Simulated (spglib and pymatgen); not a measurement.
SmTm₃ in P6₃/mmc

Space group P6₃/mmc (No. 194); a = 7.2085 Å, b = 7.2085 Å, c = 5.5660 Å, α = 90.00°, β = 90.00°, γ = 120.00°

```csv
atom,site,symmetry,x,y,z
Sm,2d,-6m2,0.6667,0.3333,0.2500
Tm,6h,mm2,0.1647,0.3295,0.2500
```

Problem. How many optical modes are there at Γ, of which symmetry, and which show in IR and Raman spectra?

Solution. Point group 6/mmm, 8 atoms in the primitive cell, 24 modes. Γ = A1g + A2g + 2B1g + E1g + 3E2g + 2A2u + B1u + B2u + 3E1u + E2u. Acoustic: A2u + E1u. IR active: A2u + 2E1u. Raman active: A1g + E1g + 3E2g. Silent: A2g + 2B1g + B1u + B2u + E2u. (Labels as in phonopy's character tables, standard setting.)

The structure is the DFT-relaxed one (GGA, GGA+U or r2SCAN) of Materials Project entry mp-979026. By spglib and pymatgen, symprec 0.01 Å.
